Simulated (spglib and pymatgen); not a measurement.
Space group Cmcm (No. 63); a = 3.956 Å, b = 10.187 Å, c = 5.644 Å, α = β = γ = 90.00°

```tsv
atom	site	symmetry	x	y	z
Er	4c	m2m	0.0000	0.6953	0.2500
Al	4a	2/m..	0.0000	0.0000	0.0000
Si	4c	m2m	0.0000	0.4004	0.2500
```

Q: List all atoms of the conventional cell.

A: 12 atoms, in fractional coordinates:

| atom | x | y | z |
|---|---|---|---|
| Er | 0.0000 | 0.3047 | 0.7500 |
| Er | 0.0000 | 0.6953 | 0.2500 |
| Er | 0.5000 | 0.1953 | 0.2500 |
| Er | 0.5000 | 0.8047 | 0.7500 |
| Al | 0.0000 | 0.0000 | 0.0000 |
| Al | 0.0000 | 0.0000 | 0.5000 |
| Al | 0.5000 | 0.5000 | 0.0000 |
| Al | 0.5000 | 0.5000 | 0.5000 |
| Si | 0.0000 | 0.4004 | 0.2500 |
| Si | 0.0000 | 0.5996 | 0.7500 |
| Si | 0.5000 | 0.0996 | 0.7500 |
| Si | 0.5000 | 0.9004 | 0.2500 |

The structure is the DFT-relaxed one (GGA, GGA+U or r2SCAN) of Materials Project entry mp-1206326. Worked out with spglib and pymatgen to 0.01 Å.
